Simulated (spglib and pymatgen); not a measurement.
Film: CeGe3Rh, I4mm (No. 107), a = b = 4.4036 Å, c = 10.0527 Å, α = β = γ = 90.00°.

Substrate: Pt, Fm-3m (No. 225), a = b = c = 3.9432 Å, α = β = γ = 90.00°; face (110).

Question: Find a small coincidence cell for low-index faces of CeGe3Rh on Pt (110), and its misfit.

Answer: One answer among several that fit: lattice matching after Zur and McGill, cells up to 250 Å², about 3 % in length and 1 % in angle, strain as put on the film; geometry alone, chemistry at the interface ignored.

```csv
film face,film meshes,substrate meshes,area (Å²),side 1 (Å),side 2 (Å),angle (°),strain 1 (%),strain 2 (%)
(001),none,–,–,–,–,–,–,–
(100),none,–,–,–,–,–,–,–
(110),6,18,197.9,12.15,16.73,76.7,+2.8,+2.3
(101),7,16,175.9,11.15,16.73,70.5,+1.6,+2.3
```

Pt: Structure: Materials Project mp-126, relaxed with DFT.

Coordinates from mp-13121 of the Materials Project (computed, not measured). (spglib and pymatgen; tolerance 0.01 Å.)
